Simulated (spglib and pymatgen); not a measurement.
A powder of ZrGeSb is tetragonal.

Simulated powder pattern, Cu Kα1, λ = 1.54056 Å (kinematic, ideal powder, no thermal factors, no anomalous dispersion; the 18 strongest lines at most, above 1 %, up to 2θ = 90°):

```tsv
2θ (°)	I/Imax (%)
30.75	23
31.10	69
33.12	38
34.73	99
38.91	100
39.19	55
47.55	60
57.70	15
57.91	23
58.12	14
63.06	47
69.51	19
73.48	14
74.03	19
78.28	12
80.10	17
82.64	11
82.82	12
```

Question: Assign Miller indices and find the cell.

Answer: Centring P, a = b = 3.8216 Å, c = 8.7151 Å, α = β = γ = 90.00°. Lines: 30.75° (003), 31.10° (102), 33.12° (110), 34.73° (111), 38.91° (103), 39.19° (112), 47.55° (200), 57.70° (203), 57.91° (212), 58.12° (105), 63.06° (213), 69.51° (220), 73.48° (205), 74.03° (116), 78.28° (215), 80.10° (311), 82.64° (303), 82.82° (312). The structure behind the pattern has space group P4/nmm, origin choice 1 (No. 129); the lines alone need not fix it.

The structure is the DFT-relaxed one (GGA, GGA+U or r2SCAN) of Materials Project entry mp-9463. Worked out with spglib and pymatgen to 0.01 Å.
